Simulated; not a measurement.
## A ZnS/MgS heterostructure: alignment and tunnelling

Is the second crystal in ZnS/MgS a barrier for electrons, for holes, or both? The lead is ZnS zinc blende(111) and the layer set into it MgS zinc blende(111), on a common net of side 3.942 Å (+2.3 % and -2.2 % against typed lattice constants near PBE's). Layer spacings come from each crystal relaxed along the normal on that net, and the joins take the mean spacing. The first steps treat the bulk crystals alone. r2SCAN has lattice constants of its own, so the true strain differs.

Program: an electronic-structure code. Level of theory: r2SCAN DFT, plane waves, PAW files, in the first sound run; inputs show where later runs differ. Results are calculated unless marked as measured.

## 1. The starting structure

The structure is trigonal, space group R3m (No. 160). Conventional cell: a = 3.942 Å, b = 3.942 Å, c = 9.288 Å, α = 90.00°, β = 90.00°, γ = 120.00°. Zn has 4 S at 2.32 to 2.40 Å nearest. Nearest to S lie 4 Zn at 2.32 to 2.40 Å. Farther neighbours and most contacts between anions are not listed.

## 2. Relaxing along the normal, strain 0.0229, crystal ZnS zinc blende(111)

The crystal is held to the common net and relaxed along the normal.

Contents of input.yaml:

```yaml
crystal:
  lattice:
    - [3.942, 0.0, 0.0]
    - [-1.971, 3.4138721417, 0.0]
    - [0.0, 0.0, 9.2883287359]
  atoms:
    - { symbol: Zn, position: [0.0, 0.0, 0.0] }
    - { symbol: S, position: [0.0, 0.0, 0.25] }
    - { symbol: Zn, position: [0.3333333333, 0.6666666667, 0.3333333333] }
    - { symbol: S, position: [0.3333333333, 0.6666666667, 0.5833333333] }
    - { symbol: Zn, position: [0.6666666667, 0.3333333333, 0.6666666667] }
    - { symbol: S, position: [0.6666666667, 0.3333333333, 0.9166666667] }
kpoints:
  mp_grid: { grid: [8, 8, 4] }
scf:
  occupations: { method: fixed }
  max_iter: 120
hamiltonian:
  xc: r2scan
output: {}
relax:
  f_tol: 0.01
  max_steps: 40
  cell: { fix: [a, b, angles] }
```

On the command line:

```console
$ dft run input.yaml --threads 4 --pin off --max-ram 8192MiB --backend cpu --events-out ev --progress --plain --runs-dir out
```

Numbers of over 12 decimals in the logs are rounded to 6 here.

Log:

```text
Engine: dft, aarch64-unknown-linux-gnu
Pseudopotentials: kind: paw
Pseudopotential: Zn, paw, valence charge 12, recommended cutoff 500 eV (meta_gga), Zn.paw
Pseudopotential: S, paw, valence charge 6, recommended cutoff 500 eV (meta_gga), S.paw
Functional definition: r2SCAN
  parameter k0 = 0.174
  parameter k1 = 0.065
  parameter a1 = 4.9479
  exchange = r2scan_x(k0 = k0, k1 = k1, a1 = a1)
  correlation = r2scan_c
Crystal: 6 atoms, lattice volume = 124.998 Å³
Basis set: ecut = 500 eV, 3159 PW (Γ), exchange–correlation on 120×120×288 points (64 copies of the dense FFT grid, shifted against one another)
Bands: 33, of which v1, the nominal top of the filled ones, is band 27 counted from 1 (26 counted from 0)
Symmetry: 18 space group operations
Space group: R3m (ITA 160), of the structure as read, at distance tolerance 5.0e-5 Å
k-points: 35 of 256 (time reversal used)
Non-local potential: Zn, projectors of the file, l = 0: 2, l = 1: 2, l = 2: 3, l = 3: 1
Non-local potential: S, projectors of the file, l = 0: 2, l = 1: 2, l = 2: 2
PAW form: soft (Blöchl's): semilocal exchange-correlation on the pseudo side does not see the compensation charge
PAW frozen core: Zn, regenerated for the run's functional (the file was generated under x = pbe(κ = 0.804, μ = 0.219515), c = pbe(β = 0.066725))
PAW frozen core: S, regenerated for the run's functional (the file was generated under x = pbe(κ = 0.804, μ = 0.219515), c = pbe(β = 0.066725))
PAW one-centre angular grid: Zn, 590 points (default); XC on 261 of its mesh's 2673 points in the sphere
PAW one-centre angular grid: S, 302 points (default); XC on 160 Gauss nodes
Initial density: superposition of atomic densities (neutral atoms: chi_scale 0, normalization atom), corrected by the library's trained network
Initial wavefunctions: pseudopotential atomic-orbital guess
Functional: x = r2scan, c = r2scan; τ floored in thin density (d = 2e-4 eV/Å³)
SCF iter   1: F=—  HF=-12700.209867 eV  |F-HF|=—  |Δ(HF+E_count)|=         —  Δρ=1.51e-2  dr2=1.39e-1  dr2_τ=1.60e-2  ethr=1.77e-3  ⟨swp⟩=4.6  Hψ=4161  notcnv=0  defer=107
preconditioner: auto → Resta (q_TF=auto, 2.372 Å⁻¹)  ε∞=5.8  [insulator: Δε(μ)=2.310 eV  Ē_g=11.163 eV  n_scr=36 (ndim 8)  ℏωp=24.4 eV  f_vac=0.039  ε∞_Penn≈5.8]
SCF iter   2: F=—  HF=-12700.201401 eV  |F-HF|=—  |Δ(HF+E_count)|=   8.47e-3  Δρ=2.32e-3  dr2=4.39e-3  dr2_τ=7.98e-4  ethr=2.58e-4  ⟨swp⟩=2.3  Hψ=2384  notcnv=0  defer=119
SCF iter   3: F=—  HF=-12700.196674 eV  |F-HF|=—  |Δ(HF+E_count)|=   4.73e-3  Δρ=3.18e-3  dr2=5.87e-3  dr2_τ=4.41e-5  ethr=8.12e-6  ⟨swp⟩=2.3  Hψ=2032  notcnv=0  defer=99
automatic band count: iteration 3 solves 32 bands in place of 33: the levels show a gap, and the empty bands left out lie too high to hold charge; the band table lists the bands solved (type scf.n_extra_bands for more)
SCF iter   4: F=—  HF=-12700.196219 eV  |F-HF|=—  |Δ(HF+E_count)|=   4.55e-4  Δρ=7.05e-4  dr2=3.46e-4  dr2_τ=1.21e-5  ethr=8.12e-6  ⟨swp⟩=3.0  Hψ=1810  notcnv=0  defer=100
SCF iter   5: F=—  HF=-12700.196264 eV  |F-HF|=—  |Δ(HF+E_count)|=   4.47e-5  Δρ=1.60e-4  dr2=3.01e-5  dr2_τ=7.05e-7  ethr=6.40e-7  ⟨swp⟩=2.1  Hψ=2048  notcnv=0  defer=24
SCF iter   6: F=—  HF=-12700.196269 eV  |F-HF|=—  |Δ(HF+E_count)|=   5.58e-6  Δρ=4.44e-5  dr2=1.88e-6  dr2_τ=9.92e-9  ethr=5.58e-8  ⟨swp⟩=2.0  Hψ=2044  notcnv=0  defer=22
SCF iter   7: F=-12700.196270 eV  HF=-12700.196270 eV  |F-HF|=2.60e-8  |Δ(HF+E_count)|=   6.50e-7  Δρ=8.08e-6  dr2=9.23e-8  dr2_τ=1.65e-9  ethr=1.85e-10  ⟨swp⟩=3.1  Hψ=5083  notcnv=0
SCF 1 converged in 7 iterations: F = -12700.196270 eV  dr2 = 9.23e-8
  greatest PAW one-centre occupation: 0.984 electrons in one spin orbital (limit 2), on the Zn atom at site 4 (counted from 0), in its partial waves of l = 2
relax step   1: F+E_penalty+E_count = -12700.19626991 eV  Δ(F+E_penalty+E_count) = +0.000e0 eV  max|allowed force component| = 1.982e-1 eV/Å  Δτ_max = 0.0000 Å  P = -4.141 GPa  Ω = 124.998 Å³  fix = [a, b, alpha, beta, gamma]  reactions: a -5.707, b -5.707 GPa  (7 SCF iters, dr2 threshold 1.00e-7 eV, accepted)
Crystal: 6 atoms, lattice volume = 123.410 Å³
Basis set: ecut = 500 eV, 3099 PW (Γ), exchange–correlation on 120×120×288 points (64 copies of the dense FFT grid, shifted against one another)
Initial density: handed on by an earlier stage of this run
Initial wavefunctions: those handed on with the density
iter 1 solved again at ethr=4.61e-6 eV; its pass at ethr=3.10e-3 eV (dr2=2.49e-3 eV) is discarded
SCF iter   1: F=—  HF=-12700.201093 eV  |F-HF|=—  |Δ(HF+E_count)|=         —  Δρ=2.01e-3  dr2=2.47e-3  dr2_τ=8.42e-3  ethr=4.61e-6  ⟨swp⟩=2.0  Hψ=5673  notcnv=0  defer=65
automatic band count: iteration 1 solves 31 bands in place of 33: the levels show a gap, and the empty bands left out lie too high to hold charge; the band table lists the bands solved (type scf.n_extra_bands for more)
preconditioner: auto → Resta (q_TF=auto, 2.377 Å⁻¹)  ε∞=6.5  [insulator: Δε(μ)=2.298 eV  Ē_g=10.471 eV  n_scr=36 (ndim 8)  ℏωp=24.6 eV  f_vac=0.031  ε∞_Penn≈6.5]
SCF iter   2: F=—  HF=-12700.214206 eV  |F-HF|=—  |Δ(HF+E_count)|=   1.31e-2  Δρ=1.02e-3  dr2=7.64e-4  dr2_τ=2.07e-5  ethr=4.57e-6  ⟨swp⟩=3.0  Hψ=2178  notcnv=0  defer=64
SCF iter   3: F=—  HF=-12700.214241 eV  |F-HF|=—  |Δ(HF+E_count)|=   3.54e-5  Δρ=3.50e-4  dr2=1.40e-4  dr2_τ=3.55e-6  ethr=1.41e-6  ⟨swp⟩=2.6  Hψ=1848  notcnv=0  defer=64
SCF iter   4: F=—  HF=-12700.214288 eV  |F-HF|=—  |Δ(HF+E_count)|=   4.62e-5  Δρ=8.43e-5  dr2=1.30e-5  dr2_τ=3.74e-7  ethr=2.59e-7  ⟨swp⟩=2.7  Hψ=2083  notcnv=0  defer=14
SCF iter   5: F=—  HF=-12700.214293 eV  |F-HF|=—  |Δ(HF+E_count)|=   4.98e-6  Δρ=5.68e-5  dr2=2.37e-6  dr2_τ=2.56e-8  ethr=2.41e-8  ⟨swp⟩=2.0  Hψ=1925  notcnv=0  defer=20
SCF iter   6: F=-12700.214291 eV  HF=-12700.214291 eV  |F-HF|=6.87e-8  |Δ(HF+E_count)|=   1.23e-6  Δρ=1.72e-5  dr2=3.34e-7  dr2_τ=4.88e-9  ethr=1.11e-9  ⟨swp⟩=5.0  Hψ=4849  notcnv=0
SCF 2 converged in 6 iterations: F = -12700.214291 eV  dr2 = 3.34e-7
  greatest PAW one-centre occupation: 0.983 electrons in one spin orbital (limit 2), on the Zn atom at site 4 (counted from 0), in its partial waves of l = 2
relax step   2: F+E_penalty+E_count = -12700.21429126 eV  Δ(F+E_penalty+E_count) = -1.802e-2 eV  max|allowed force component| = 1.221e-1 eV/Å  Δτ_max = 0.0147 Å  P = -3.411 GPa  Ω = 123.410 Å³  energy of the carried Pulay correction = +3.408e-4 eV  fix = [a, b, alpha, beta, gamma]  reactions: a -5.251, b -5.251 GPa  (6 SCF iters, dr2 threshold 6.00e-7 eV, accepted)
Crystal: 6 atoms, lattice volume = 122.933 Å³
Basis set: ecut = 500 eV, 3087 PW (Γ), exchange–correlation on 120×120×288 points (64 copies of the dense FFT grid, shifted against one another)
iter 1 solved again at ethr=1.70e-6 eV; its pass at ethr=3.10e-3 eV (dr2=9.20e-4 eV) is discarded
SCF iter   1: F=—  HF=-12700.214974 eV  |F-HF|=—  |Δ(HF+E_count)|=         —  Δρ=1.18e-3  dr2=8.86e-4  dr2_τ=2.82e-3  ethr=1.70e-6  ⟨swp⟩=2.3  Hψ=4633  notcnv=0  defer=65
automatic band count: iteration 1 solves 31 bands in place of 33: the levels show a gap, and the empty bands left out lie too high to hold charge; the band table lists the bands solved (type scf.n_extra_bands for more)
preconditioner: auto → Resta (q_TF=auto, 2.379 Å⁻¹)  ε∞=6.5  [insulator: Δε(μ)=2.289 eV  Ē_g=10.481 eV  n_scr=36 (ndim 8)  ℏωp=24.6 eV  f_vac=0.032  ε∞_Penn≈6.5]
SCF iter   2: F=—  HF=-12700.217890 eV  |F-HF|=—  |Δ(HF+E_count)|=   2.92e-3  Δρ=5.60e-4  dr2=1.93e-4  dr2_τ=6.66e-6  ethr=1.64e-6  ⟨swp⟩=2.9  Hψ=2162  notcnv=0  defer=65
SCF iter   3: F=—  HF=-12700.217908 eV  |F-HF|=—  |Δ(HF+E_count)|=   1.79e-5  Δρ=1.52e-4  dr2=2.43e-5  dr2_τ=8.09e-7  ethr=3.58e-7  ⟨swp⟩=2.5  Hψ=2006  notcnv=0  defer=55
SCF iter   4: F=—  HF=-12700.217921 eV  |F-HF|=—  |Δ(HF+E_count)|=   1.36e-5  Δρ=4.39e-5  dr2=3.10e-6  dr2_τ=7.62e-8  ethr=4.50e-8  ⟨swp⟩=2.9  Hψ=2062  notcnv=0  defer=63
SCF iter   5: F=—  HF=-12700.217923 eV  |F-HF|=—  |Δ(HF+E_count)|=   1.33e-6  Δρ=3.34e-5  dr2=8.44e-7  dr2_τ=8.50e-9  ethr=1.11e-9  ⟨swp⟩=5.0  Hψ=4907  notcnv=0
SCF iter   6: F=-12700.217922 eV  HF=-12700.217922 eV  |F-HF|=1.26e-8  |Δ(HF+E_count)|=   4.90e-7  Δρ=8.76e-6  dr2=9.88e-8  dr2_τ=9.18e-10  ethr=1.11e-9  ⟨swp⟩=5.0  Hψ=4676  notcnv=0
SCF 3 converged in 6 iterations: F = -12700.217922 eV  dr2 = 9.88e-8
relax step   3: F+E_penalty+E_count = -12700.21792226 eV  Δ(F+E_penalty+E_count) = -3.631e-3 eV  max|allowed force component| = 4.822e-2 eV/Å  Δτ_max = 0.0090 Å  P = -3.234 GPa  Ω = 122.933 Å³  energy of the carried Pulay correction = +4.440e-4 eV  fix = [a, b, alpha, beta, gamma]  reactions: a -5.044, b -5.044 GPa  (6 SCF iters, dr2 threshold 6.00e-7 eV, accepted)
[...]
relax step   4: F+E_penalty+E_count = -12700.21856898 eV  Δ(F+E_penalty+E_count) = -6.467e-4 eV  max|allowed force component| = 6.163e-4 eV/Å  Δτ_max = 0.0036 Å  P = -3.351 GPa  Ω = 123.078 Å³  energy of the carried Pulay correction = +4.126e-4 eV  fix = [a, b, alpha, beta, gamma]  reactions: a -5.023, b -5.023 GPa  (5 SCF iters, dr2 threshold 3.77e-7 eV, accepted)
Initial wavefunctions: pseudopotential atomic-orbital guess (no wavefunctions were taken with the density)
iter 1 solved again at ethr=1.16e-7 eV; its pass at ethr=3.10e-3 eV (dr2=6.24e-5 eV) is discarded
SCF iter   1: F=—  HF=-12700.218174 eV  |F-HF|=—  |Δ(HF+E_count)|=         —  Δρ=3.24e-5  dr2=5.15e-7  dr2_τ=1.72e-7  ethr=1.16e-7  ⟨swp⟩=4.0  Hψ=7746  notcnv=0  defer=125
preconditioner: auto → Resta (q_TF=auto, 2.378 Å⁻¹)  ε∞=6.0  [insulator: Δε(μ)=2.284 eV  Ē_g=11.038 eV  n_scr=36 (ndim 8)  ℏωp=24.6 eV  f_vac=0.033  ε∞_Penn≈6.0]
SCF iter   2: F=—  HF=-12700.218176 eV  |F-HF|=—  |Δ(HF+E_count)|=   2.08e-6  Δρ=1.53e-5  dr2=1.22e-7  dr2_τ=1.19e-8  ethr=9.53e-10  ⟨swp⟩=2.1  Hψ=1860  notcnv=0  defer=96
SCF iter   3: F=—  HF=-12700.218176 eV  |F-HF|=—  |Δ(HF+E_count)|=   8.41e-8  Δρ=6.26e-6  dr2=2.92e-8  dr2_τ=3.89e-10  ethr=2.25e-10  ⟨swp⟩=2.0  Hψ=1918  notcnv=0  defer=96
SCF iter   4: F=—  HF=-12700.218176 eV  |F-HF|=—  |Δ(HF+E_count)|=   1.81e-8  Δρ=1.34e-6  dr2=1.56e-9  dr2_τ=3.32e-11  ethr=5.41e-11  ⟨swp⟩=2.0  Hψ=1936  notcnv=0  defer=96
SCF iter   5: F=—  HF=-12700.218176 eV  |F-HF|=—  |Δ(HF+E_count)|=   2.57e-9  Δρ=4.30e-7  dr2=2.67e-10  dr2_τ=1.42e-11  ethr=2.89e-12  ⟨swp⟩=2.0  Hψ=2029  notcnv=0  defer=96
SCF iter   6: F=-12700.218176 eV  HF=-12700.218176 eV  |F-HF|=1.27e-11  |Δ(HF+E_count)|=  1.24e-10  Δρ=1.02e-7  dr2=1.56e-11  dr2_τ=7.46e-13  ethr=1.00e-12  ⟨swp⟩=5.0  Hψ=4569  notcnv=0
SCF 5 converged in 6 iterations: F = -12700.218176 eV  dr2 = 1.56e-11
relax step   5: F+E_penalty+E_count = -12700.21817584 eV  Δ(F+E_penalty+E_count) = +3.931e-4 eV  max|allowed force component| = 4.747e-4 eV/Å  Δτ_max = 0.0000 Å  P = -3.354 GPa  Ω = 123.078 Å³  fix = [a, b, alpha, beta, gamma]  reactions: a -5.025, b -5.025 GPa  stress off target by 1.24e-2 GPa on what of the cell is left free  SCF on the basis re-selected at this cell (its energy is not comparable with the rows above)  (6 SCF iters)
basis re-selected at this cell: Δ(F+E_penalty+E_count) = +3.931e-4 eV, ΔP = -0.003 GPa vs the last step (what re-selecting the basis moved, of the pressure what is left beyond the Pulay correction that the steps carried, after the strain that the cell walked since its last selection, with what the two solves' SCF thresholds leave and, on support functions, any second-order correction that the steps lacked; it is no m [...]
SCF converged after 6 iterations
Free energy (F): -12700.218176 eV
Harris-Foulkes:  -12700.218176 eV  (|F-HF|=1.27e-11)
Internal energy: -12700.218176 eV  (E = F + TS)
E sigma→0 (E₀):  -12700.218176 eV
Fermi energy:    5.164201 eV
--- Per-component energies (eV) ---
  E_band       = -27.510748
  E_kinetic    = 708.908381
  E_local      = -6214.826679  (includes V_loc(G=0)·N_el)
  E_nonlocal   = 1941.107643
  E_hartree    = 2604.127669
  E_xc         = -645.128192
  E_vxc        = -441.565736  (∫ρ·V_xc dr)
  E_paw        = -7381.516621  (= ΣΔE_a)
  E_vpaw       = -1251.263808  (= ΣTr[D̂ρ^β])
  E_aug_tail   = -0.000157  (compensation charges beyond the density's cutoff)
  E_vtau       = 21.874103  (kinetic-family band-sum trace: ∫τ·v_τ [+ j·A + Jᵃ·Aᵃ] dr)
  E_ewald      = -3712.013063
  E_core_change = -0.877156  (= ΣΔE_core)
  E_smearing   = -0.000000  (= −TS)
  E_closure    = 0.000000  (closes the sum)
  Σ components = -12700.218176   (vs F -12700.218176, Δ=0.00e0)
--- Forces (eV/Å), atoms counted from 1 ---
  atom   1  Zn    -0.00000000     0.00000000     0.00047472
  atom   2  S      0.00000000    -0.00000000    -0.00047478
  atom   3  Zn    -0.00000000     0.00000000     0.00047472
  atom   4  S      0.00000000    -0.00000000    -0.00047478
  atom   5  Zn    -0.00000000     0.00000000     0.00047472
  atom   6  S      0.00000000    -0.00000000    -0.00047478
  max |Σ_I F_I| component: 1.99e-7 eV/Å
--- Stress (GPa, compression-positive) ---
       -5.024505       0.000000       0.000000
        0.000000      -5.024505      -0.000000
        0.000000      -0.000000      -0.012363
  P = ⅓ Tr σ = -3.3538 GPa (-33.538 kbar)
--- Relaxed structure (4 steps of the walk, 4 accepted, 1 SCFs on fresh bases) ---
  F+E_penalty+E_count = -12700.21817584 eV   max|allowed force component| = 4.747e-4 eV/Å   (the final SCF, on the basis selected at the relaxed cell)
  cell:  # Å, volume = 123.0782 Å³
    - [3.942000, 0, 0]
    - [-1.971000, 3.413872, 0]
    - [0, 0, 9.145707]
  atoms:
    - { symbol: Zn, position: [0, 0, -0.00293591] }
    - { symbol: S, position: [0, 0, 0.252936] }
    - { symbol: Zn, position: [0.333333, 0.666667, 0.330397] }
    - { symbol: S, position: [0.333333, 0.666667, 0.586269] }
    - { symbol: Zn, position: [0.666667, 0.333333, 0.663731] }
    - { symbol: S, position: [0.666667, 0.333333, 0.919603] }
```

The job ended after 83 s (4 threads of Arm Neoverse N1, shared host; peak memory 0.67 GiB; 4.1 min of CPU time).

Step by step:

```tsv
step	energy less that of the first step (eV)	largest force component (eV/Å)	pressure (GPa)	volume (Å³)
1	0.0000	0.1982	-4.14	125.00
2	-0.0180	0.1221	-3.41	123.41
3	-0.0217	0.0482	-3.23	122.93
4	-0.0223	0.0006	-3.35	123.08
5*	-0.0219	0.0005	-3.35	123.08
```

Relaxation steps marked * repeat the geometry before them on a plane-wave basis chosen anew for their cell, so energy and pressure can jump there.

The run keeps the 18 symmetry operations that it works with, so distortions that break them were not tested.

```tsv
conventional cell, symmetrised	before	after	change
a (Å)	3.942	3.942	-0.0 %
b (Å)	3.942	3.942	-0.0 %
c (Å)	9.288	9.146	-1.5 %
volume (Å³/atom)	20.83	20.51	-1.5 %
```

The atoms that moved most (Å, as changes of fractional coordinates times the final cell):

```tsv
atom	dx	dy	dz	length
S4	0.000	0.000	0.027	0.027
Zn5	0.000	0.000	-0.027	0.027
Zn1	0.000	0.000	-0.027	0.027
S6	0.000	0.000	0.027	0.027
Zn3	0.000	0.000	-0.027	0.027
S2	0.000	0.000	0.027	0.027
```

The relaxed structure:

```xyz
6
Lattice="3.9420 0.0000 0.0000 -1.9710 3.4139 0.0000 0.0000 0.0000 9.1457" Properties=species:S:1:pos:R:3 pbc="T T T"
Zn    0.0000    0.0000   -0.0269
S     0.0000    0.0000    2.3133
Zn    0.0000    2.2759    3.0217
S     0.0000    2.2759    5.3618
Zn    1.9710    1.1380    6.0703
S     1.9710    1.1380    8.4104
```

This step gave:

* free energy: -12700.2182 eV
* Fermi energy: 5.164 eV
* pressure: -3.354 GPa

The relaxation ends with a largest force component of 4.7e-4 eV/Å.

## 3. Band edges, strain 0.0229, crystal ZnS zinc blende(111)

The band edges of this cell are searched, off the mesh as well.

Contents of input.yaml:

```yaml
crystal:
  lattice:
    - [3.942, 0.0, 0.0]
    - [-1.971, 3.4138721417, 0.0]
    - [0.0, 0.0, 9.1457073257]
  atoms:
    - { symbol: Zn, position: [0.0, 0.0, -0.0029359089] }
    - { symbol: S, position: [0.0, 0.0, 0.2529359089] }
    - { symbol: Zn, position: [0.3333333333, 0.6666666667, 0.3303974244] }
    - { symbol: S, position: [0.3333333333, 0.6666666667, 0.5862692423] }
    - { symbol: Zn, position: [0.6666666667, 0.3333333333, 0.6637307577] }
    - { symbol: S, position: [0.6666666667, 0.3333333333, 0.9196025756] }
kpoints:
  mp_grid: { grid: [8, 8, 4] }
  band_path: { path: [VBM, CBM], npoints: 24 }
scf:
  occupations: { method: fixed }
  max_iter: 120
hamiltonian:
  xc: r2scan
output:
  eigenvalues: true
checkpoint:
  write: ZnS.run
  compress: false
  write_wavefunctions: false
```

Log:

```text
[...]
Crystal: 6 atoms, lattice volume = 123.078 Å³
Basis set: ecut = 500 eV, 3099 PW (Γ), exchange–correlation on 120×120×288 points (64 copies of the dense FFT grid, shifted against one another)
Bands: 33, of which v1, the nominal top of the filled ones, is band 27 counted from 1 (26 counted from 0)
Symmetry: 18 space group operations
[...]
k-points: 35 of 256 (time reversal used)
[...]
SCF iter   1: F=—  HF=-12700.230227 eV  |F-HF|=—  |Δ(HF+E_count)|=         —  Δρ=1.52e-2  dr2=1.39e-1  dr2_τ=1.68e-2  ethr=1.77e-3  ⟨swp⟩=4.8  Hψ=4315  notcnv=0  defer=103
[...]
SCF iter   7: F=-12700.218176 eV  HF=-12700.218176 eV  |F-HF|=2.42e-8  |Δ(HF+E_count)|=   6.10e-7  Δρ=7.96e-6  dr2=8.52e-8  dr2_τ=1.45e-9  ethr=1.85e-10  ⟨swp⟩=6.6  Hψ=4841  notcnv=0
SCF 1 converged in 7 iterations: F = -12700.218176 eV  dr2 = 8.52e-8
[...]
NSCF: frozen V_eff on 34 k-points
[...]
SCF converged after 7 iterations
Free energy (F): -12700.218176 eV
[...]
Internal energy: -12700.218176 eV  (E = F + TS)
E sigma→0 (E₀):  -12700.218176 eV
Fermi energy:    5.164278 eV
[...]
--- Band table (eV; the first three rows and the last of 35) ---
  k-point 0: bands = [... 23 lower, 4.2082, 4.9297, 4.9297, 5.1643, 7.4486, 8.5224, 8.5224, 11.6937, ... 2 higher]
  k-point 1: bands = [... 23 lower, 4.4263, 4.6304, 4.8554, 4.8554, 7.8584, 8.3873, 8.6242, 11.8285, ... 2 higher]
  k-point 2: bands = [... 23 lower, 4.6643, 4.6643, 4.6643, 4.6643, 8.3335, 8.4342, 8.4342, 12.0912, ... 2 higher]
  k-point 34: bands = [... 23 lower, 2.7818, 3.1086, 3.1086, 3.7303, 10.4775, 10.9730, 10.9730, 11.1597, ... 2 higher]
```

Run time: 62 s. Hardware: 4 threads; peak memory 0.65 GiB.

Numbers from this step:

| Quantity | Value |
| --- | --- |
| gap on the k-mesh | 2.284 eV |
| gap on path | 2.284 eV, by band count; negative where bands overlap |
| edge places on path | 0, 0 1/A along the path |

Levels at VBM (eV): -6.51, -6.51, -6.49, -6.41, -6.41, -6.41, -6.41, -6.30, -6.30, -6.02, -6.02, -6.01, -6.01, -6.01, -6.01, -3.79, -3.79, -0.96, -0.96, -0.96, -0.96, -0.23, -0.23, 0.00, 2.28, 3.36, 3.36, 6.53, 6.53, 7.12.

The searched edges give 2.28 eV, as on the mesh.

(Part 1 of 4 ends here.)

[Logs are printed without paths, hosts, clocks, repeated set-up lines and the standing remarks that a program may print on its own settings, such as how far it seeks lower states.]

[Hosts, paths, dates, database ids (printed as entryN), source tags and the programs' standing remarks are cut or masked in the printed files.]
